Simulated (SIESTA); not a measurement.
## Several settings converged on InAs (R3m, 2 atoms in the cell)

```
CELL_PARAMETERS angstrom
      0.00000     3.02091     3.02091
      3.02091     0.00000     3.02091
      3.02091     3.02091     0.00000
ATOMIC_POSITIONS crystal
  In 0.00478 0.00478 0.00478
  As 0.25000 0.25000 0.25000
```

Base method: LDA PW92, numerical atomic orbitals TZP, PseudoDojo LDA standard norm-conserving potentials (rewritten from UPF to PSML) in SIESTA.

Base settings: XC.functional = LDA; XC.authors = PW92; potentials = PseudoDojo LDA standard; PAO.BasisSize = TZP; PAO.EnergyShift = 0.01 Ry; MeshCutoff = 300 Ry; kgrid.MonkhorstPack = 6 6 6; OccupationFunction = FD; ElectronicTemperature = 580.23 K; MaxSCFIterations = 150.

Core times come from one kind of shared machine, to one figure; runs under 30 s give none.

**The k-point mesh at a smearing width of 0.02 eV**

In this ladder: ElectronicTemperature = 232.09 K.

```tsv
kgrid.MonkhorstPack	free energy less the last step's (meV/atom)	pressure (GPa)	largest difference of a force vector from the last step's (eV/Å)	core time / last (rough)
4 4 4	71.57	0.22	0.033	–
5 5 5	25.38	-0.14	0.017	–
6 6 6	10.33	-0.25	0.009	–
7 7 7	4.47	-0.30	0.006	0.1
9 9 9	1.08	-0.32	0.002	0.1
13 13 13	0.11	-0.33	0.001	0.2
15 15 15	0.04	-0.33	0.000	0.4
22 22 22	0.00	-0.33	0.000	1
```

Coarsest kgrid.MonkhorstPack that holds the free energy within 1 meV/atom of the last step, with all finer ones: 13 13 13, at about 0.2 of the last step's time; the step before is off by 1.1 meV/atom.

Coarsest kgrid.MonkhorstPack that holds the forces within 0.02 eV/Å of the last step, with all finer ones: 5 5 5; the step before is off by 0.033 eV/Å.

Coarsest kgrid.MonkhorstPack that holds the pressure within 0.05 GPa of the last step, with all finer ones: 7 7 7, at about 0.1 of the last step's time; the step before is off by 0.09 GPa.

**The width of Fermi-Dirac smearing**

In this ladder: kgrid.MonkhorstPack = 10 10 10.

Narrow widths need finer meshes than wide ones, so the last steps can hold mesh noise.

```tsv
ElectronicTemperature	free energy less the last step's (meV/atom)
11604.5 K	-427.49
5802.26 K	-46.26
3481.36 K	-6.55
2320.9 K	-1.24
1160.45 K	0.00
```

Widest ElectronicTemperature that holds the free energy within 5 meV/atom of the last step, with all finer ones: 2320.9 K; the step before is off by 6.6 meV/atom.

On the base run: the starting cell has typed, rounded lattice constants, without a prior relaxation at this level. Its lattice was rescaled by up to half a per cent. One atom was moved a little off its site on purpose. Values carry the incompleteness of an atom-centred basis. The run gives no clean gap (levels at the Fermi energy touch, overlap or are partly filled at this smearing), which alone does not show that the compound is a metal.
